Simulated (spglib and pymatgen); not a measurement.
An unreduced description of a crystal follows.

```
CELL_PARAMETERS angstrom
     -3.67566    -3.82084   -13.19759
      7.77832     0.00000   -13.19759
      7.63599     0.00000     0.00000
ATOMIC_POSITIONS crystal
  Cu 0.59271 0.94228 0.99637
  Cu 0.59271 0.44228 0.99637
  F  0.93831 0.99048 0.62437
  F  0.68671 0.61638 0.81487
  F  0.24711 0.89408 0.36837
  F  0.15811 0.97768 0.74067
  F  0.88991 0.89508 0.44217
  F  0.93831 0.70288 0.40517
  F  0.29551 0.98948 0.55057
  F  0.10951 0.67548 0.27157
  F  0.24711 0.18168 0.58757
  F  0.49871 0.30438 0.53287
  F  0.02731 0.90688 0.25207
  F  0.49871 0.26818 0.17787
  F  0.15811 0.27608 0.94827
  F  0.68671 0.58018 0.45987
  F  0.02731 0.60848 0.04447
  F  0.07591 0.20908 0.72117
  Fe 0.00431 0.78348 0.36117
  Fe 0.18111 0.10108 0.63157
  Fe 0.00431 0.77788 0.86637
  Fe 0.18111 0.10668 0.12637
  H  0.42651 0.06768 0.46147
  H  0.75891 0.23528 0.96007
  H  0.43471 0.06228 0.12797
  H  0.43471 0.63828 0.39077
  H  0.75071 0.82228 0.86477
  H  0.75891 0.81688 0.53127
  H  0.75071 0.24628 0.60197
  H  0.42651 0.64928 0.03267
  O  0.59251 0.94428 0.24897
  O  0.59291 0.44388 0.24957
  O  0.59291 0.94028 0.74377
  O  0.59251 0.44068 0.74317
```

Problem. Find the space group, the conventional cell and the occupied Wyckoff positions.

Solution. Monoclinic, point group 2/m, Pearson symbol mS68; the primitive cell holds 34 atoms. Sites, in one of the equivalent choices of origin:

Space group C2/c (No. 15); a = 7.636 Å, b = 7.642 Å, c = 13.198 Å, α = γ = 90.00°, β = 90.62°

```json
[
 {"atom": "Fe", "site": "8f", "symmetry": "1", "x": "0.2502", "y": "0.4558", "z": "0.2472"},
 {"atom": "Cu", "site": "4d", "symmetry": "-1", "x": "0.2500", "y": "0.2500", "z": "0.5000"},
 {"atom": "H", "site": "8f", "symmetry": "1", "x": "0.0806", "y": "0.3290", "z": "0.0380"},
 {"atom": "H", "site": "8f", "symmetry": "1", "x": "0.4236", "y": "0.3331", "z": "0.0408"},
 {"atom": "O", "site": "8f", "symmetry": "1", "x": "0.4953", "y": "0.2499", "z": "0.0018"},
 {"atom": "F", "site": "8f", "symmetry": "1", "x": "0.1956", "y": "0.2030", "z": "0.2319"},
 {"atom": "F", "site": "8f", "symmetry": "1", "x": "0.2534", "y": "0.0772", "z": "0.6062"},
 {"atom": "F", "site": "8f", "symmetry": "1", "x": "0.2530", "y": "0.4673", "z": "0.1008"},
 {"atom": "F", "site": "4e", "symmetry": "2", "x": "0.0000", "y": "0.1014", "z": "0.7500"},
 {"atom": "F", "site": "4e", "symmetry": "2", "x": "0.0000", "y": "0.5084", "z": "0.2500"}
]
```

Structure: Materials Project mp-644277, relaxed with DFT. Analysis: spglib and pymatgen, 0.01 Å.
